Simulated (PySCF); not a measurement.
A structure optimised at PBE-D3(BJ)/def2-SVPD, used in a PySCF frequency run:

```xyz
7

Si    -1.0962    -0.0076     0.0000
Si     1.2803     0.1356     0.0000
H     -1.7518     0.7032     1.1847
H     -1.7518     0.7032    -1.1847
H     -1.8461    -1.3459     0.0000
H      1.3857    -0.9263     1.1349
H      1.3857    -0.9263    -1.1349
```
Charge -1, spin multiplicity 1.

Q: Write its SMILES, formula and point group.

A: [SiH2-][SiH3], H5Si2, Cs

Q: What are its rotational constants (standard atomic weights)?

A: 48.709, 5.1469, 5.1221 GHz
